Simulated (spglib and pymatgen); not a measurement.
The cell below is in an arbitrary setting: basis, origin, orientation and order of atoms are not standard.

```xyz
24
Lattice="0.0000 6.4782 0.0000 -6.3530 0.0000 -12.7892 -0.7060 6.4782 12.7892" Properties=species:S:1:pos:R:3 pbc="T T T"
Cl    -5.6057    11.1565    -0.5175
Cl    -3.3362     8.1493     7.4619
Cl    -3.6942     4.9102    -3.7742
Cl    -6.1726     9.0859    -5.3164
Cl    -2.3809     4.9544     5.7146
Cl    -4.6495     8.1935    -2.0270
Cl    -4.2965     2.6156    -8.4216
Cl    -1.7777     9.3700    10.5997
Cl    -2.0279     5.8547    -0.6800
Cl    -5.8196     1.7233   -11.7110
Cl    -0.8578     5.8468     9.0040
Cl    -0.5048     4.9624     2.6094
Cl    -2.9832     9.1381     1.0673
Cl    -4.0472     5.8990     2.6204
Cl    -5.2526     6.1308    -6.9121
Cl    -1.4247     7.9174     4.2051
Fe    -4.8499     9.1194    -0.0561
Fe    -2.1804     5.8803     3.7438
Fe    -4.4969     1.6897    -6.4508
Fe    -1.8274     4.9288    -2.6508
Li    -0.9107     3.8704     0.3110
Li    -5.7666    10.1779    -3.0180
Li    -5.4136     7.1095    -9.4126
Li    -1.2637     6.9387     6.7057
```

What is the symmetry of this crystal? Give space group, standard cell and sites.

Monoclinic, point group 2/m, Pearson symbol mP24; the primitive cell holds 24 atoms. Sites, in one of the equivalent choices of origin:

Space group P2₁/c (No. 14); a = 7.059 Å, b = 6.478 Å, c = 12.809 Å, α = 90.00°, β = 93.16°, γ = 90.00°

```
atom  site  symmetry       x       y       z
----  ----  --------  ------  ------  ------
Li      4e         1  0.8570  0.4868  0.1302
Fe      4e         1  0.2961  0.6766  0.1014
Cl      4e         1  0.4307  0.1737  0.3107
Cl      4e         1  0.0675  0.8183  0.1901
Cl      4e         1  0.6910  0.1805  0.0527
Cl      4e         1  0.1854  0.3621  0.0654
```

The structure is the DFT-relaxed one (GGA, GGA+U or r2SCAN) of Materials Project entry mp-1210931. Analysis: spglib and pymatgen, 0.01 Å.
